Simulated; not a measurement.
# Al3Au (Al on 75 % of the Au sites, one arrangement): core-level shifts

What do XPS lines of Al3Au (Al on 75 % of the Au sites, one arrangement) look like, site by site? Spin–orbit coupling is left out of the bands unless a step names it.

Method: DFT, r2SCAN, plane-wave PAW, default files, scalar-relativistic.

Most raw output is cut from this account.

## Step 1: Set-up

The cell holds 16 atoms: 12 Al and 4 Au. Cell: a = 7.051 Å, b = 7.051 Å, c = 7.051 Å, α = 109.5°, β = 109.5°, γ = 109.5°. It derives from Au and Al. How the cell was made: random alloy; site: Au; solute: Al; fraction 0.75; sites picked by the rule 'random', which a small cell need not show; lattice typed at the start.

As a file:

```cif
data_structure
_symmetry_space_group_name_H-M 'P1'
_symmetry_Int_Tables_number 1
_cell_length_a 7.0506
_cell_length_b 7.0506
_cell_length_c 7.0506
_cell_angle_alpha 109.471
_cell_angle_beta 109.471
_cell_angle_gamma 109.471
_cell_volume 269.81
loop_
_atom_site_label
_atom_site_type_symbol
_atom_site_symmetry_multiplicity
_atom_site_Wyckoff_symbol
_atom_site_fract_x
_atom_site_fract_y
_atom_site_fract_z
_atom_site_occupancy
Al1 Al 1 a 0.00000 0.25000 0.75000 1
Al2 Al 1 a 0.00000 0.50000 0.50000 1
Al3 Al 1 a 0.00000 0.75000 0.25000 1
Al4 Al 1 a 0.25000 0.00000 0.75000 1
Au1 Au 1 a 0.00000 0.00000 0.00000 1
Al5 Al 1 a 0.25000 0.25000 0.50000 1
Al6 Al 1 a 0.25000 0.50000 0.25000 1
Al7 Al 1 a 0.50000 0.75000 0.75000 1
Au2 Au 1 a 0.25000 0.75000 0.00000 1
Al8 Al 1 a 0.50000 0.00000 0.50000 1
Au3 Au 1 a 0.50000 0.25000 0.25000 1
Al9 Al 1 a 0.75000 0.50000 0.75000 1
Al10 Al 1 a 0.50000 0.50000 0.00000 1
Au4 Au 1 a 0.75000 0.75000 0.50000 1
Al11 Al 1 a 0.75000 0.00000 0.25000 1
Al12 Al 1 a 0.75000 0.25000 0.00000 1
```

## Step 2: Relaxing the atoms

Atoms near a foreign or missing neighbour move off the ideal sites, so they are relaxed first.

input.yaml

```yaml
crystal:
  lattice:
    - [-4.0706665414, 4.0706665414, 4.0706665414]
    - [4.0706665414, -4.0706665414, 4.0706665414]
    - [4.0706665414, 4.0706665414, -4.0706665414]
  atoms:
    - { symbol: Al, position: [0.0, 0.25, 0.75] }
    - { symbol: Al, position: [0.0, 0.5, 0.5] }
    - { symbol: Al, position: [0.0, 0.75, 0.25] }
    - { symbol: Al, position: [0.25, 0.0, 0.75] }
    - { symbol: Au, position: [0.0, 0.0, 0.0] }
    - { symbol: Al, position: [0.25, 0.25, 0.5] }
    - { symbol: Al, position: [0.25, 0.5, 0.25] }
    - { symbol: Al, position: [0.5, 0.75, 0.75] }
    - { symbol: Au, position: [0.25, 0.75, 0.0] }
    - { symbol: Al, position: [0.5, 0.0, 0.5] }
    - { symbol: Au, position: [0.5, 0.25, 0.25] }
    - { symbol: Al, position: [0.75, 0.5, 0.75] }
    - { symbol: Al, position: [0.5, 0.5, 0.0] }
    - { symbol: Au, position: [0.75, 0.75, 0.5] }
    - { symbol: Al, position: [0.75, 0.0, 0.25] }
    - { symbol: Al, position: [0.75, 0.25, 0.0] }
kpoints:
  mp_grid: { grid: [4, 4, 4] }
scf:
  occupations: { method: fermi_dirac, width: 0.08 }
  n_extra_bands: 16
hamiltonian:
  xc: r2scan
  pseudopotentials: { kind: paw }
output:
  forces: true
relax:
  f_tol: 0.04
  max_steps: 35
```

On the command line:

```console
> dft run input.yaml --threads 4 --pin off --max-ram 14336MiB --backend cpu --events-out ev --progress --plain --runs-dir out
```

Run time: 3 min. Hardware: 4 threads of Intel Xeon at 2.50GHz (Skylake/Cascade Lake), shared host; peak memory 1.6 GiB; 11 min of CPU time.

Relaxation path:

| step | energy less that of the first step (eV) | largest force component (eV/Å) |
| --- | --- | --- |
| 1 | 0.0000 | 0.8257 |
| 2 | -0.3299 | 0.3074 |
| 3 | -0.3889 | 0.0854 |
| 4 | -0.3955 | 0.0377 |

The atoms that moved most (Å):

| atom | dx | dy | dz | length |
| --- | --- | --- | --- | --- |
| Au5 | 0.246 | -0.078 | -0.140 | 0.293 |
| Au9 | -0.259 | 0.072 | -0.114 | 0.292 |
| Au14 | 0.014 | -0.123 | 0.187 | 0.224 |
| Au11 | -0.028 | 0.118 | 0.077 | 0.144 |
| Al10 | 0.086 | -0.026 | -0.022 | 0.092 |
| Al4 | 0.047 | 0.059 | -0.046 | 0.089 |
| Al15 | 0.066 | -0.044 | -0.020 | 0.082 |
| Al16 | 0.007 | -0.063 | 0.042 | 0.076 |

Numbers from this step:

| Quantity | Value |
| --- | --- |
| free energy | -59140.7778 eV |
| energy at zero smearing | -59140.7157 eV |
| smearing term TS | 0.1243 eV |
| Fermi energy | 11.27 eV |
| symmetry operations | 1 |

The relaxation ends 25 meV an atom lower, with a largest force component of 0.038 eV/Å.

## Step 3: Valence states

First the ground state, then the DOS by atom and shell, which the cross sections turn into spectra.

input.yaml

```yaml
crystal:
  lattice:
    - [-4.0706665414, 4.0706665414, 4.0706665414]
    - [4.0706665414, -4.0706665414, 4.0706665414]
    - [4.0706665414, 4.0706665414, -4.0706665414]
  atoms:
    - { symbol: Al, position: [-0.0034297061, 0.2397834297, 0.7461797724] }
    - { symbol: Al, position: [0.001934636, 0.5030750504, 0.4982687106] }
    - { symbol: Al, position: [0.0103406797, 0.7522265238, 0.2490918318] }
    - { symbol: Al, position: [0.251543194, 9.34768e-05, 0.7630268925] }
    - { symbol: Au, position: [-0.0267067712, 0.0129977112, 0.0206232137] }
    - { symbol: Al, position: [0.2537063118, 0.2500121474, 0.5017231246] }
    - { symbol: Al, position: [0.2523956996, 0.4966082838, 0.2542299473] }
    - { symbol: Al, position: [0.4976868706, 0.7466152935, 0.7404369451] }
    - { symbol: Au, position: [0.2448661935, 0.7041732301, -0.0229064192] }
    - { symbol: Al, position: [0.4940109629, 0.0077652268, 0.5072788382] }
    - { symbol: Au, position: [0.5240056708, 0.2560408924, 0.26106871] }
    - { symbol: Al, position: [0.7516724665, 0.5050070688, 0.752691301] }
    - { symbol: Al, position: [0.5006151764, 0.489282798, -0.0041906448] }
    - { symbol: Au, position: [0.7578183012, 0.7746814469, 0.4866753682] }
    - { symbol: Al, position: [0.7420434607, 0.005628877, 0.252682641] }
    - { symbol: Al, position: [0.7474968536, 0.2560085435, -0.0068802325] }
kpoints:
  mp_grid: { grid: [6, 6, 6] }
scf:
  occupations: { method: fermi_dirac, width: 0.08 }
  n_extra_bands: 16
hamiltonian:
  xc: r2scan
  pseudopotentials: { kind: paw }
output:
  forces: true
  stress: true
  dos:
    projected: true
    de: 0.05
    e_range: [-30, 12]
    method: { smearing: { sigma: 0.1, scheme: gaussian } }
```

It took 3.2 min on 4 threads; peak memory 2.5 GiB.

This step gave:

| Quantity | Value |
| --- | --- |
| free energy | -59140.8118 eV |
| energy at zero smearing | -59140.7508 eV |
| smearing term TS | 0.1221 eV |
| Fermi energy | 11.39 eV |
| pressure | -4.163 GPa |
| zero of energy | Fermi level |
| share of occupied states in no projected shell | 0.013 of the occupied states in the window |
| DOS at the Fermi level | 5.552 states/eV/cell |

The DOS has structure finer than the step of the table below, so its rows give means over 0.5 eV, whole bins alone (the curve runs from -13.5 to 2.27 eV). Peaks (eV: height): total -6.12: 21.6, -5.33: 20.5, -2.92: 7.27, 1.88: 7.03; Au 5d -6.12: 17.6; Al 3p -2.92: 4.22, -2.12: 3.71, -1.32: 3.40, 1.88: 3.55; Al 3s -7.42: 1.78, 0.38: 2.14, 1.27: 1.77, 1.88: 1.89; Au 6s -9.32: 0.460, -6.72: 0.464, 0.17: 0.524, 1.27: 0.538.

* holds the states left over by the projection beside any projected weight of its own. DOS against E, zero at the Fermi level; means over each step; values in states/eV/cell:

| E (eV) | total | Au 5d | Al 3p | Al 3s | Au 6s | Au 6p* |
| --- | --- | --- | --- | --- | --- | --- |
| -12.5 | 0 | 0 | 0 | 0 | 0 | 0 |
| -12.0 | 0.0657 | 6.6e-5 | 0.00504 | 0.0431 | 0.0174 | 1.1e-4 |
| -11.5 | 0.876 | 0.00157 | 0.176 | 0.501 | 0.194 | 0.00205 |
| -11.0 | 1.55 | 0.00745 | 0.540 | 0.742 | 0.257 | 0.00564 |
| -10.5 | 1.81 | 0.0209 | 0.789 | 0.760 | 0.228 | 0.00886 |
| -10.0 | 2.35 | 0.0542 | 1.17 | 0.851 | 0.267 | 0.0133 |
| -9.5 | 2.99 | 0.133 | 1.56 | 0.961 | 0.308 | 0.0193 |
| -9.0 | 3.01 | 0.219 | 1.60 | 0.880 | 0.286 | 0.0207 |
| -8.5 | 3.97 | 0.500 | 2.03 | 1.05 | 0.370 | 0.0279 |
| -8.0 | 4.73 | 1.01 | 2.18 | 1.21 | 0.292 | 0.0360 |
| -7.5 | 7.55 | 3.00 | 2.58 | 1.60 | 0.317 | 0.0486 |
| -7.0 | 9.83 | 5.61 | 2.34 | 1.42 | 0.399 | 0.0511 |
| -6.5 | 16.7 | 12.6 | 2.73 | 0.955 | 0.415 | 0.0705 |
| -6.0 | 20.5 | 16.7 | 2.76 | 0.606 | 0.296 | 0.0969 |
| -5.5 | 18.9 | 15.6 | 2.46 | 0.519 | 0.276 | 0.105 |
| -5.0 | 13.2 | 9.95 | 2.29 | 0.580 | 0.288 | 0.0952 |
| -4.5 | 6.19 | 3.03 | 2.20 | 0.643 | 0.230 | 0.0828 |
| -4.0 | 5.80 | 2.14 | 2.65 | 0.692 | 0.225 | 0.0954 |
| -3.5 | 5.42 | 1.53 | 2.83 | 0.711 | 0.239 | 0.103 |
| -3.0 | 6.20 | 1.22 | 3.45 | 1.02 | 0.351 | 0.153 |
| -2.5 | 5.17 | 0.796 | 2.90 | 1.05 | 0.264 | 0.162 |
| -2.0 | 5.44 | 0.686 | 3.28 | 0.989 | 0.285 | 0.207 |
| -1.5 | 5.42 | 0.605 | 3.00 | 1.25 | 0.333 | 0.242 |
| -1.0 | 4.75 | 0.517 | 2.61 | 1.12 | 0.271 | 0.241 |
| -0.5 | 4.82 | 0.452 | 2.65 | 1.05 | 0.378 | 0.288 |
| 0.0 | 5.86 | 0.429 | 2.88 | 1.65 | 0.461 | 0.445 |
| 0.5 | 6.09 | 0.413 | 2.91 | 1.83 | 0.402 | 0.533 |
| 1.0 | 5.74 | 0.347 | 2.85 | 1.57 | 0.401 | 0.569 |
| 1.5 | 6.14 | 0.297 | 3.10 | 1.62 | 0.462 | 0.664 |
| 2.0 | 6.65 | 0.280 | 3.39 | 1.75 | 0.430 | 0.811 |

Sums over each group's atoms; a table of it gives point samples, which can step over narrow peaks. DOS of the group against E, zero at the Fermi level; values in states/eV:

| E (eV) | Au: Au 5d | Al: Al 3p | Al: Al 3s | Au: Au 6s |
| --- | --- | --- | --- | --- |
| -13.47 | 0 | 0 | 0 | 0 |
| -12.88 | 0 | 0 | 0 | 0 |
| -12.28 | 0 | 0 | 0 | 0 |
| -11.68 | 6.1e-4 | 0.0596 | 0.364 | 0.146 |
| -11.07 | 0.00457 | 0.398 | 0.605 | 0.218 |
| -10.28 | 0.0317 | 0.859 | 0.722 | 0.215 |
| -9.68 | 0.100 | 1.43 | 0.924 | 0.287 |
| -9.07 | 0.149 | 1.21 | 0.678 | 0.222 |
| -8.47 | 0.501 | 1.98 | 1.02 | 0.360 |
| -7.88 | 1.38 | 2.50 | 1.49 | 0.291 |
| -7.28 | 4.42 | 2.65 | 1.69 | 0.315 |
| -6.67 | 8.69 | 2.38 | 1.09 | 0.445 |
| -6.08 | 17.2 | 2.85 | 0.634 | 0.303 |
| -5.28 | 15.8 | 2.59 | 0.581 | 0.310 |
| -4.67 | 3.68 | 2.11 | 0.641 | 0.224 |
| -4.08 | 2.34 | 2.86 | 0.749 | 0.227 |
| -3.48 | 1.56 | 2.82 | 0.730 | 0.242 |
| -2.88 | 1.24 | 3.89 | 1.05 | 0.346 |
| -2.27 | 0.783 | 3.20 | 0.939 | 0.246 |
| -1.68 | 0.557 | 2.80 | 1.07 | 0.316 |
| -1.07 | 0.530 | 2.64 | 1.19 | 0.270 |
| -0.28 | 0.414 | 2.58 | 1.19 | 0.393 |
| -0.07 | 0.405 | 2.59 | 1.51 | 0.429 |
| 0.33 | 0.469 | 3.24 | 2.05 | 0.483 |
| 0.93 | 0.360 | 2.77 | 1.55 | 0.349 |
| 1.52 | 0.271 | 2.88 | 1.50 | 0.444 |
| 2.12 | 0.264 | 3.25 | 1.63 | 0.413 |

This run's widths, added to any smearing of the DOS itself: Gaussian 0.6 eV, Lorentzian 0.1 eV plus 0.08 an eV of depth. Intensity against binding energy, zero at the Fermi level; values in % of the maximum within 13 eV:

| binding energy (eV) | 21.2 eV | 40.8 eV | 1486.7 eV | 8047.8 eV | 9251.7 eV |
| --- | --- | --- | --- | --- | --- |
| -1 | 0.726 | 0.704 | 0.726 | 0.740 | 0.750 |
| 0 | 3.97 | 3.41 | 3.91 | 4.24 | 4.45 |
| 1 | 7.51 | 6.75 | 7.41 | 7.77 | 8.06 |
| 2 | 9.25 | 8.69 | 9.18 | 9.47 | 9.73 |
| 3 | 13.8 | 13.4 | 13.8 | 14.1 | 14.3 |
| 4 | 24.1 | 23.8 | 24.1 | 24.2 | 24.4 |
| 5 | 70.1 | 70.0 | 70.1 | 70.2 | 70.3 |
| 6 | 98.5 | 98.5 | 98.5 | 98.6 | 98.6 |
| 7 | 49.4 | 48.9 | 49.6 | 49.8 | 50.0 |
| 8 | 16.7 | 16.2 | 16.9 | 17.2 | 17.4 |
| 9 | 6.68 | 6.23 | 6.89 | 7.25 | 7.49 |
| 10 | 3.52 | 3.13 | 3.75 | 4.07 | 4.28 |
| 11 | 1.96 | 1.78 | 2.31 | 2.60 | 2.76 |
| 12 | - | 0.995 | 1.21 | 1.34 | 1.41 |
| 13 | - | 0.632 | 0.697 | 0.734 | 0.755 |

Maxima picked by a test of local sharpness, so broad peaks and shoulders can be missing; peaks within 0.45 eV of a curve's cut are left out. Valence peaks, by row:

| photon energy (eV) | binding energy (eV) | height (% of the maximum within 13 eV) | main shell | its share (%) |
| --- | --- | --- | --- | --- |
| 21.2 | 5.8 | 100 | Au 5d | 98.53 |
| 40.8 | 5.8 | 100 | Au 5d | 98.82 |
| 1487 | 5.8 | 100 | Au 5d | 98.47 |
| 8048 | 5.8 | 100 | Au 5d | 98.05 |
| 9252 | 5.8 | 100 | Au 5d | 97.79 |

Shapes are the site's partial DOS without matrix elements, which overweights lines from ligand s bands. Table of intensity by emission energy less the core level's binding energy, zero at the Fermi level; read off at these points; values in % of the unpolarised maximum:

| emission energy less the core level's binding energy (eV) | Al K-beta | Al K-beta, E along x | Al K-beta, E along y | Al K-beta, E along z | Al L2,3 | Au L-beta5 |
| --- | --- | --- | --- | --- | --- | --- |
| -13.50 | 3.22 | 3.24 | 3.23 | 3.20 | 3.67 | 14.7 |
| -13.00 | 4.16 | 4.17 | 4.17 | 4.12 | 5.40 | 16.6 |
| -12.50 | 5.71 | 5.74 | 5.73 | 5.66 | 9.17 | 18.8 |
| -12.00 | 8.50 | 8.54 | 8.55 | 8.42 | 17.7 | 21.5 |
| -11.50 | 13.2 | 13.3 | 13.3 | 13.1 | 31.3 | 24.7 |
| -11.00 | 19.9 | 20.0 | 20.1 | 19.7 | 44.6 | 28.5 |
| -10.50 | 27.8 | 27.9 | 28.0 | 27.4 | 53.7 | 33.1 |
| -10.00 | 36.0 | 36.2 | 36.2 | 35.5 | 59.7 | 38.7 |
| -9.50 | 44.2 | 44.6 | 44.3 | 43.6 | 65.1 | 45.3 |
| -9.00 | 52.0 | 52.8 | 51.8 | 51.5 | 70.5 | 53.0 |
| -8.50 | 59.5 | 60.6 | 58.7 | 59.1 | 77.5 | 61.8 |
| -8.00 | 66.7 | 68.1 | 65.3 | 66.6 | 89.0 | 71.2 |
| -7.50 | 72.8 | 73.7 | 71.2 | 73.5 | 99.5 | 80.8 |
| -7.00 | 76.9 | 76.5 | 76.0 | 78.1 | 93.8 | 89.5 |
| -6.50 | 80.4 | 78.8 | 81.4 | 81.0 | 74.9 | 96.1 |
| -6.00 | 81.8 | 79.6 | 84.6 | 81.1 | 57.0 | 99.6 |
| -5.50 | 80.2 | 78.2 | 83.2 | 79.1 | 48.7 | 99.4 |
| -5.00 | 78.7 | 77.2 | 80.6 | 78.1 | 48.9 | 95.5 |
| -4.50 | 80.3 | 79.8 | 81.4 | 79.8 | 51.9 | 88.9 |
| -4.00 | 85.8 | 86.8 | 85.3 | 85.3 | 54.9 | 80.5 |
| -3.50 | 92.2 | 94.1 | 90.0 | 92.5 | 60.9 | 71.6 |
| -3.00 | 98.0 | 99.5 | 95.2 | 99.1 | 72.9 | 62.9 |
| -2.62 | 99.7 | 101 | 97.4 | 101 | 78.3 | 56.7 |
| -2.50 | 99.9 | 100 | 97.8 | 101 | 78.8 | 54.9 |
| -2.42 | 100.0 | 100 | 98.1 | 101 | 79.1 | 53.7 |
| -2.33 | 100.0 | 100 | 98.3 | 101 | 79.3 | 52.4 |
| -2.22 | 99.9 | 99.8 | 98.4 | 101 | 79.7 | 50.8 |
| -2.00 | 99.1 | 98.7 | 98.2 | 100 | 81.8 | 47.7 |
| -1.50 | 94.8 | 94.2 | 94.5 | 95.4 | 91.4 | 41.5 |
| -1.00 | 87.4 | 86.5 | 87.6 | 87.4 | 90.1 | 36.0 |
| -0.50 | 75.0 | 73.2 | 74.9 | 74.1 | 83.3 | 31.3 |
| 0.00 | 47.3 | 45.0 | 45.8 | 45.8 | 53.2 | 27.2 |
| 0.50 | 19.1 | 17.9 | 18.1 | 18.3 | 10.9 | 23.7 |
| 1.00 | 8.32 | 8.02 | 8.08 | 8.12 | 1.92 | 20.7 |

Shapes are the site's partial DOS without matrix elements, which overweights lines from ligand s bands. Emission peaks, by row:

| line | energy (eV) | height (%) |
| --- | --- | --- |
| Al K-beta | -6.1 | 81.82 |
| Al K-beta | -2.35 | 100 |
| Al K-beta, E along x | -6.15 | 79.7 |
| Al K-beta, E along x | -2.65 | 100.5 |
| Al K-beta, E along y | -5.95 | 84.68 |
| Al K-beta, E along y | -2.2 | 98.42 |
| Al K-beta, E along z | -6.25 | 81.5 |
| Al K-beta, E along z | -2.4 | 101.5 |
| Al L2,3 | -7.4 | 100 |
| Al L2,3 | -1.3 | 93.15 |
| Au L-beta5 | -5.8 | 100 |

Broadened DOS, unweighted empty DOS against E, zero at the Fermi level; read off at these points:

| E (eV) | broadened DOS, unweighted empty DOS (states/eV/cell) |
| --- | --- |
| -0.93 | 0.00112 |
| -0.82 | 0.00454 |
| -0.72 | 0.0161 |
| -0.62 | 0.0496 |
| -0.53 | 0.134 |
| -0.42 | 0.319 |
| -0.33 | 0.667 |
| -0.23 | 1.23 |
| -0.12 | 2.03 |
| -0.03 | 3.00 |
| 0.07 | 4.00 |
| 0.17 | 4.87 |
| 0.28 | 5.49 |
| 0.38 | 5.82 |
| 0.47 | 5.90 |
| 0.57 | 5.82 |
| 0.68 | 5.70 |
| 0.78 | 5.63 |
| 0.88 | 5.65 |
| 0.97 | 5.75 |
| 1.07 | 5.88 |
| 1.18 | 6.01 |
| 1.27 | 6.10 |
| 1.38 | 6.16 |
| 1.48 | 6.20 |
| 1.57 | 6.24 |
| 1.68 | 6.29 |

The spectra weight each projected shell by its atomic cross section (Dirac–Hartree–Slater) and angular factor, for linear light with the analyser at 0° from the polarisation. Broadening, on top of any smearing of the DOS itself: a Gaussian of 0.6 eV and a Lorentzian of 0.1 eV plus 0.08 times the binding energy (full widths), Fermi edge at 300 K. Curves are cut 10 eV under the photon energy, above any shell that the free atom's threshold puts out of reach, or at the lower edge of the window: 11.2 eV at 21.2 eV, 13.6 eV at 40.8 eV, 13.6 eV at 1486.7 eV, 13.6 eV at 8047.8 eV and 13.6 eV at 9251.7 eV. A star in tables and legends marks shells that hold the states left over by the projection (1.3 % of the filled ones), a stand-in for orbitals that the files don't project on. Dipole terms alone, which is rough above 3 keV; no background, satellites or final-state effects.

[end of part 1 of 2]

[Logs are printed without paths, hosts, clocks, repeated set-up lines and the standing remarks that a program may print on its own settings, such as how far it seeks lower states.]

[Hosts, paths, dates, database ids (printed as entryN), source tags and the programs' standing remarks are cut or masked in the printed files.]

[Maps of the electrostatic potential energy from the program leave out the sawtooth potential of an applied field or a dipole correction, so their vacuum need not be flat; work functions include it.]
